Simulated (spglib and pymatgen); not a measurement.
Space group Immm (No. 71); a = 6.044 Å, b = 8.561 Å, c = 18.131 Å, α = 90.00°, β = 90.00°, γ = 90.00°

```csv
atom,site,symmetry,x,y,z
Ba,4g,m2m,0.0000,0.2359,0.0000
Ba,8l,m..,0.0000,0.2590,0.3384
Y,2c,mmm,0.0000,0.0000,0.5000
Y,4i,mm2,0.0000,0.0000,0.1717
Y,2b,mmm,0.5000,0.0000,0.0000
W,4j,mm2,0.0000,0.5000,0.1653
O,4h,m2m,0.0000,0.2462,0.5000
O,8l,m..,0.0000,0.2727,0.1697
O,8m,.m.,0.2492,0.0000,0.0894
O,8m,.m.,0.2701,0.0000,0.2605
O,8m,.m.,0.2744,0.0000,0.4105
```

Question: How many optical modes are there at Γ, of which symmetry, and which show in IR and Raman spectra?

Answer: Point group mmm, 30 atoms in the primitive cell, 90 modes. Γ = 14Ag + 7B1g + 10B2g + 11B3g + 5Au + 16B1u + 13B2u + 14B3u. Acoustic: B1u + B2u + B3u. IR active: 15B1u + 12B2u + 13B3u. Raman active: 14Ag + 7B1g + 10B2g + 11B3g. Silent: 5Au. (Labels as in phonopy's character tables, standard setting.)

The structure is the DFT-relaxed one (GGA, GGA+U or r2SCAN) of Materials Project entry mp-1228087. By spglib and pymatgen, symprec 0.01 Å.
